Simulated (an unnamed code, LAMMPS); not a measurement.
# A vacancy of Ba at several sites of glassy 62GeO2-38BaO (mol %) (76 atoms), part 4 of 4

Aim: make a vacancy of Ba at several sites of glassy 62GeO2-38BaO (mol %) (76 atoms), relax each, and compare their energies.

unnamed code; Kohn-Sham DFT, PBE, PAW (set soft_2), plane waves.

The cell: 18 Ge, 11 Ba and 47 O. The quench rate of 20 K/ps far exceeds what a furnace or splat quench reaches. The starting topology of bonds comes from the classical model. Only the Γ point is sampled, in a cell whose shortest periodic width is 11 Å. No spin–orbit coupling is included.

So far. Step 9 (Vacancy of Ba, site Ba21): The relaxation converged after 26 steps, 1.52 eV below its start, with a largest force component of 0.036 eV/Å.

## (10) Vacancy of Ba, site Ba19

The site has 6 bonded neighbours (O6) at 2.77 Å on average. 

File input.yaml:

```yaml
crystal:
  lattice:
    - [10.76622, 0.0, 0.0]
    - [0.0, 10.76622, 0.0]
    - [0.0, 0.0, 10.76622]
  atoms:
    [... atom lines 1 to 15 left out ...]
    - { symbol: Ge, position: [0.39679, 0.59718, 0.39231] }
    - { symbol: Ge, position: [0.5771, 0.02013, 0.58191] }
    - { symbol: Ge, position: [0.96709, 0.65674, 0.86631] }
    - { symbol: Ba, position: [0.03714, 0.37374, 0.01036] }
    - { symbol: Ba, position: [0.39312, 0.26445, 0.47892] }
    - { symbol: Ba, position: [0.53986, 0.34053, 0.83184] }
    - { symbol: Ba, position: [0.96587, 0.40777, 0.34919] }
    [... atom lines 23 to 75 left out ...]
magnetization:
  spin_polarized: true
kpoints:
  mp_grid: { grid: [1, 1, 1] }
hamiltonian:
  xc: pbe
scf:
  occupations: { method: fermi_dirac, width: 0.025 }
  lower_state_search: "off"
output:
  forces: true
  eigenvalues: true
relax:
  f_tol: 0.05
  max_steps: 90
```

On the command line:

```
$ dft run input.yaml --threads 4 --pin off --max-ram 8192MiB --backend cpu --events-out ev --progress --plain --runs-dir out
```

Numbers of over 12 decimals in the logs are rounded to 6 here.

What it wrote:

```text
[...]
Crystal: 75 atoms, lattice volume = 1247.929 Å³
Basis set: ecut = 420 eV, 24303 PW (Γ), exchange–correlation on 144×144×144 points (8 copies of the dense FFT grid, shifted against one another)
Bands: 394, of which v1, the nominal top of the filled ones, is band 317 counted from 1 (316 counted from 0)
Symmetry: 1 space group operations
[...]
k-points: 1
[...]
Starting moments: Σ|m| = 3.6 μB on 6 of 75 sites
[...]
SCF iter   1: F=—  HF=-163533.759567 eV  |F-HF|=—  |Δ(HF+E_count)|=         —  Δρ=3.70e-2 (↑3.46e-2 ↓3.70e-2)  dr2=1.05e2  dr2_m=1.19e0  M=2.000 μB ∫|m|=2.718 μB  β_m=0.30  ethr=3.10e-3  ⟨swp⟩=7.0  Hψ=3672  notcnv=0  defer=114
[...]
SCF iter   3: F=—  HF=-163511.129006 eV  |F-HF|=—  |Δ(HF+E_count)|=    5.75e0  Δρ=2.94e-2 (↑1.82e-2 ↓2.94e-2)  dr2=3.59e1  dr2_m=1.33e0  M=1.820 μB ∫|m|=2.351 μB  β_m=0.30  ethr=3.10e-3  ⟨swp⟩=3.0  Hψ=1372  notcnv=0  defer=136
[...]
SCF iter  17: F=—  HF=-163502.556706 eV  |F-HF|=—  |Δ(HF+E_count)|=   2.63e-3  Δρ=5.14e-3 (↑6.78e-4 ↓5.14e-3)  dr2=5.88e-1  dr2_m=7.47e-2  M=1.998 μB ∫|m|=2.170 μB  β_m=0.30  ethr=6.15e-5  ⟨swp⟩=3.5  Hψ=715  notcnv=0  defer=136
[...]
spin-set hold released at iteration 17 (site moments' squared step at or under half its running peak, from the soft ceiling on): the magnetisation degrees of freedom join the quasi-Newton model from the next iteration; the mixer history was flushed
SCF iter  18: F=—  HF=-163502.735235 eV  |F-HF|=—  |Δ(HF+E_count)|=   1.79e-1  Δρ=1.74e-2 (↑1.43e-3 ↓1.74e-2)  dr2=7.78e0  dr2_m=7.74e-1  M=1.983 μB ∫|m|=2.253 μB  β_m=0.14  ethr=6.15e-5  ⟨swp⟩=4.0  Hψ=1070  notcnv=0  defer=136  recentre
SCF iter  19: F=—  HF=-163502.543457 eV  |F-HF|=—  |Δ(HF+E_count)|=   1.92e-1  Δρ=2.54e-3 (↑5.61e-4 ↓2.54e-3)  dr2=1.18e-1  dr2_m=2.05e-2  M=1.995 μB ∫|m|=2.159 μB  β_m=0.18  ethr=6.15e-5  ⟨swp⟩=4.0  Hψ=1056  notcnv=0  defer=136
[...]
SCF iter  33: F=-163502.547774 eV  HF=-163502.547790 eV  |F-HF|=1.55e-5  |Δ(HF+E_count)|=   1.76e-6  Δρ=3.52e-5 (↑6.58e-6 ↓3.52e-5)  dr2=2.06e-5  dr2_m=4.16e-6  M=1.995 μB ∫|m|=2.174 μB  β_m=0.22  ethr=9.86e-9  ⟨swp⟩=15.0  Hψ=4055  notcnv=0
SCF iter  34: F=-163502.547788 eV  HF=-163502.547790 eV  |F-HF|=2.26e-6  |Δ(HF+E_count)|=   1.13e-7  Δρ=1.56e-5 (↑4.68e-6 ↓1.56e-5)  dr2=3.58e-6  dr2_m=8.86e-7  M=1.995 μB ∫|m|=2.174 μB  ethr=3.25e-9  ⟨swp⟩=1.5  Hψ=1769  notcnv=0
SCF 1 converged in 34 iterations: F = -163502.547788 eV  dr2 = 3.58e-6
[...]
relax step   1: F+E_penalty+E_count = -163502.54778773 eV  Δ(F+E_penalty+E_count) = +0.000e0 eV  max|allowed force component| = 1.865e0 eV/Å  Δτ_max = 0.0000 Å  (34 SCF iters, dr2 threshold 6.25e-5 eV, accepted)
[... from here on, the SCF cycles and remarks between the steps are left out ...]
relax step   2: F+E_penalty+E_count = -163503.08343251 eV  Δ(F+E_penalty+E_count) = -5.356e-1 eV  max|allowed force component| = 8.277e-1 eV/Å  Δτ_max = 0.1949 Å  (20 SCF iters, dr2 threshold 1.00e-4 eV, accepted)
relax step   3: F+E_penalty+E_count = -163503.25986361 eV  Δ(F+E_penalty+E_count) = -1.764e-1 eV  max|allowed force component| = 4.609e-1 eV/Å  Δτ_max = 0.1865 Å  (18 SCF iters, dr2 threshold 4.28e-5 eV, accepted)
relax step   4: F+E_penalty+E_count = -163503.31277599 eV  Δ(F+E_penalty+E_count) = -5.291e-2 eV  max|allowed force component| = 2.057e-1 eV/Å  Δτ_max = 0.0661 Å  (15 SCF iters, dr2 threshold 4.18e-5 eV, accepted)
relax step   5: F+E_penalty+E_count = -163503.34002433 eV  Δ(F+E_penalty+E_count) = -2.725e-2 eV  max|allowed force component| = 9.649e-2 eV/Å  Δτ_max = 0.0442 Å  (23 SCF iters, dr2 threshold 8.42e-6 eV, accepted)
relax step   6: F+E_penalty+E_count = -163503.26437617 eV  Δ(F+E_penalty+E_count) = +7.565e-2 eV  max|allowed force component| = 3.933e-1 eV/Å  Δτ_max = 0.2000 Å  (26 SCF iters, rejected (line search))
relax step   7: F+E_penalty+E_count = -163503.37655727 eV  Δ(F+E_penalty+E_count) = -3.653e-2 eV  max|allowed force component| = 1.708e-1 eV/Å  Δτ_max = 0.0736 Å  (24 SCF iters, accepted)
relax step   8: F+E_penalty+E_count = -163503.41292418 eV  Δ(F+E_penalty+E_count) = -3.637e-2 eV  max|allowed force component| = 2.074e-1 eV/Å  Δτ_max = 0.0950 Å  (26 SCF iters, dr2 threshold 6.42e-6 eV, accepted)
relax step   9: F+E_penalty+E_count = -163503.45017578 eV  Δ(F+E_penalty+E_count) = -3.725e-2 eV  max|allowed force component| = 2.152e-1 eV/Å  Δτ_max = 0.1472 Å  (18 SCF iters, dr2 threshold 4.30e-5 eV, accepted)
relax step  10: F+E_penalty+E_count = -163503.46322831 eV  Δ(F+E_penalty+E_count) = -1.305e-2 eV  max|allowed force component| = 3.493e-1 eV/Å  Δτ_max = 0.2000 Å  (21 SCF iters, dr2 threshold 4.63e-5 eV, accepted)
relax step  11: F+E_penalty+E_count = -163503.51705202 eV  Δ(F+E_penalty+E_count) = -5.382e-2 eV  max|allowed force component| = 1.084e-1 eV/Å  Δτ_max = 0.0894 Å  (16 SCF iters, dr2 threshold 1.00e-4 eV, accepted)
relax step  12: F+E_penalty+E_count = -163503.52056778 eV  Δ(F+E_penalty+E_count) = -3.516e-3 eV  max|allowed force component| = 1.416e-1 eV/Å  Δτ_max = 0.0379 Å  (23 SCF iters, accepted)
relax step  13: F+E_penalty+E_count = -163503.50265796 eV  Δ(F+E_penalty+E_count) = +1.791e-2 eV  max|allowed force component| = 1.576e-1 eV/Å  Δτ_max = 0.1163 Å  (27 SCF iters, rejected (line search))
relax step  14: F+E_penalty+E_count = -163503.52807692 eV  Δ(F+E_penalty+E_count) = -7.509e-3 eV  max|allowed force component| = 4.627e-2 eV/Å  Δτ_max = 0.0341 Å  (28 SCF iters, accepted)
SCF converged after 28 iterations
Magnetization: 1.9991 μB (317.9995 up, 316.0005 down)
Absolute magnetization: 2.2075 μB (∫|ρ↑−ρ↓|, with the PAW one-centre terms)
[...]
Per-site moments (μB) at R_I (Å): [(-0.000117119, 0.718263), (-0.000139031, 0.716839), (-2.554265208951806e-5, 0.711647), (-0.000326318, 0.714728), (4.079568543099791e-6, 0.704959), [...]
Free energy (F): -163503.528077 eV
[...]
Internal energy: -163503.488634 eV  (E = F + TS)
E sigma→0 (E₀):  -163503.508356 eV
Entropy (-TS):   -0.039443 eV (-0.526 meV/atom)
Fermi energy:    5.225915 eV
[...]
Σ components = -163503.528077   (vs F -163503.528077, Δ=0.00e0)
--- Forces (eV/Å), atoms counted from 1 ---
  atom   1  Ge     0.01836559    -0.00909476    -0.02382950
  atom   2  Ge     0.00993284    -0.00746562    -0.00454794
  atom   3  Ge     0.01222827    -0.01178627     0.00913107
  atom   4  Ge     0.00118972     0.00567853    -0.01391324
[...]
atom  75  O      0.00086404     0.00945833    -0.00126481
  max |Σ_I F_I| component: 2.83e-5 eV/Å
--- Band table (eV) ---
[...]
--- Relaxed structure (14 steps of the walk, 12 accepted, 0 SCFs on fresh bases) ---
  F+E_penalty+E_count = -163503.52807692 eV   max|allowed force component| = 4.627e-2 eV/Å
  atoms:
    - { symbol: Ge, position: [0.908002, 0.799672, 0.215364] }
    - { symbol: Ge, position: [0.348266, 0.377882, 0.184505] }
    - { symbol: Ge, position: [0.060333, 0.071747, 0.477148] }
    - { symbol: Ge, position: [0.047621, 0.014732, 0.026746] }
[...]
- { symbol: O, position: [0.334716, 0.215468, 0.242640] }
```

Elapsed: 7.2 min, on 4 threads of Intel Xeon Platinum 8488C (Sapphire Rapids), shared host; peak memory 2.8 GiB; 28 min of CPU time.

The relaxation converged after 14 steps, 0.980 eV below its start, with a largest force component of 0.046 eV/Å.

## (11) The sites compared

All these cells hold the same atoms, so their energies can be compared with no chemical potential.

| site | neighbours | mean distance (Å) | atoms within 6 Å | energy over the best site (eV) | before relaxation (eV) | gain on relaxing (eV) | moment (μB) |
| --- | --- | --- | --- | --- | --- | --- | --- |
| Ba27 | O8 | 2.89 | 52 | 0.00 | 0.28 | 1.38 | 2.0 |
| Ba21 | O8 | 2.76 | 54 | 0.08 | 0.50 | 1.52 | 2.0 |
| Ba20 | O6 | 2.73 | 53 | 0.14 | 0.00 | 0.96 | 2.0 |
| Ba22 | O7 | 2.81 | 58 | 0.30 | 0.56 | 1.36 | 2.0 |
| Ba19 | O6 | 2.77 | 54 | 0.42 | 0.30 | 0.98 | 2.0 |
| Ba25 | O7 | 2.81 | 54 | 0.59 | 0.90 | 1.41 | 2.0 |

Neighbours are those of the relaxed host within 3.29 Å (O-Ba); other pairs aren't counted.

## (12) Outcome

The cheapest site is Ba27 (8 neighbours, O8); the dearest, Ba25 (7 neighbours, O7), costs 0.59 eV more. By coordination the energies over the best site are 0.14 to 0.42 eV with 6 neighbours, 0.30 to 0.59 eV with 7 neighbours and 0.00 to 0.08 eV with 8 neighbours. Relaxation changes the order: the best site before relaxing was Ba20.

**Limits.** Defects are neutral and interact with their images. The reference ran with fermi-dirac smearing of 0.025 eV, but 6 of the 6 defect cells with fermi-dirac smearing of 0.025 eV, spin polarised. In a disordered cell the relaxation can also rearrange atoms far from the site. In the spin-polarised runs the search for a state of lower energy was switched off. Only 6 of the 11 Ba sites were tried; unless symmetry makes the others alike to these, a cheaper one may exist. A local or semilocal functional tends to spread out the unpaired spin of such defects.

The DFT runs together took 43 min of wall time.

[Logs are printed without paths, hosts, clocks, repeated set-up lines and the standing remarks that a program may print on its own settings, such as how far it seeks lower states.]

[Hosts, paths, dates, database ids (printed as entryN), source tags and the programs' standing remarks are cut or masked in the printed files.]
